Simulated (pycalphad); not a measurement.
Source of the numbers: pycalphad with the COST 507 light-alloy database (1999); pressure 1 atm. The database dates from 1999; later assessments differ in places, in temperatures and in the compounds included.

Molar enthalpy of Sn-7.7Zn (at.%) in equilibrium (SER reference):

```csv
T (K),H (kJ/mol),phases
650,17.85,liquid
630,17.29,liquid
610,16.72,liquid
590,16.16,liquid
570,15.60,liquid
550,15.03,liquid
530,14.46,liquid
510,13.88,liquid
500,13.59,liquid
490,13.30,liquid
470,4.92,bct (Sn) + hcp (Zn)
460,4.62,bct (Sn) + hcp (Zn)
450,4.32,bct (Sn) + hcp (Zn)
430,3.73,bct (Sn) + hcp (Zn)
410,3.15,bct (Sn) + hcp (Zn)
390,2.57,bct (Sn) + hcp (Zn)
370,2.00,bct (Sn) + hcp (Zn)
350,1.44,bct (Sn) + hcp (Zn)
330,0.88,bct (Sn) + hcp (Zn)
310,0.33,bct (Sn) + hcp (Zn)
```

Cooling from 490 K to 470 K, across the freezing range, releases 8.4 kJ/mol, or 73.1 J/g. The slope is 29 J/(mol K) in the liquid and 30 J/(mol K) just below the solidus, where it includes any heat of precipitation. Liquidus 485 K, solidus 472 K. Changes were sought between steps of 10 K, so a narrower field can be missed.
